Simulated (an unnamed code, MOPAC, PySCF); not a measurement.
Process, species as SMILES: CC(=O)O → O=[C]O + [CH3] (CH3) (the C-C bond breaks)

Quantity: bond dissociation energy (enthalpy at 298 K), in kcal/mol. Terms: LANL2DZ all-electron up to Ne; PM7 with its own dispersion and hydrogen-bond terms; dispersion terms only where a functional's name holds one; UHF or UKS for open shells; non-relativistic; 6-31G* and kin with 6d, 5d where marked; 6-311+G** with 5d; frozen cores in correlated levels; no spin-orbit coupling. CBS(X,Y): correlation extrapolated as X^-3; Hartree-Fock from the larger set. The bracket is a focal-point correction in the basis named. Ab initio and DFT rows: single points at B3LYP-D3(BJ) geometries (unnamed code), with unscaled harmonic terms from B3LYP/6-31G* at its own minima. Semi-empirical rows: MOPAC heats of formation at their own minima for 298 K.

Coupled cluster (unnamed code) is a level with limits of its own, used here on species with T1 under 0.025 (0.045 for open shells) and stable references: RI-MP2/CBS(aug-cc-pVTZ,aug-cc-pVQZ)+[CCSD(T)-MP2]/aug-cc-pVTZ.

Value to compare with, RI-MP2/CBS(aug-cc-pVTZ,aug-cc-pVQZ)+[CCSD(T)-MP2]/aug-cc-pVTZ (unnamed code): 95.7 kcal/mol.

```
level                        program  bond dissociation energy (enthalpy at 298 K) (kcal/mol)  difference
--------------------  --------------  -------------------------------------------------------  ----------
PM7                            MOPAC                                                     72.3       -23.4
HF/STO-3G                    unnamed                                                     83.6       -12.1
PBE/STO-3G                   unnamed                                                    105.6         9.9
PBE/LANL2DZ                  unnamed                                                     97.6         1.9
BLYP/6-31G*                  unnamed                                                     89.1        -6.6
BP86/def2-SVP                  PySCF                                                     92.9        -2.8
BP86/6-31G* (5d)               PySCF                                                     93.4        -2.3
B3LYP/6-31G*                 unnamed                                                     92.1        -3.6
B3LYP/def2-SVP               unnamed                                                     91.7        -4.0
PBE0/6-311+G**               unnamed                                                     93.3        -2.4
r2SCAN-D4/def2-TZVPD  unnamed + dftd4                                                     88.6        -7.1
PBE0/def2-TZVPD              unnamed                                                     92.6        -3.1
wB97M-V/def2-TZVPD           unnamed                                                     96.3         0.6
```

Among the 10 habitual levels, PM7 lies farthest from RI-MP2/CBS(aug-cc-pVTZ,aug-cc-pVQZ)+[CCSD(T)-MP2]/aug-cc-pVTZ (unnamed code) (-23.4 kcal/mol); 2 of 10 lie above it, and their mean absolute difference is 6.9 kcal/mol, the median 3.8. One case shows no general order.

The levels are drawn from those run, B3LYP/6-31G* more often than the rest, none by its result; runs whose electronic state is in doubt are left out.
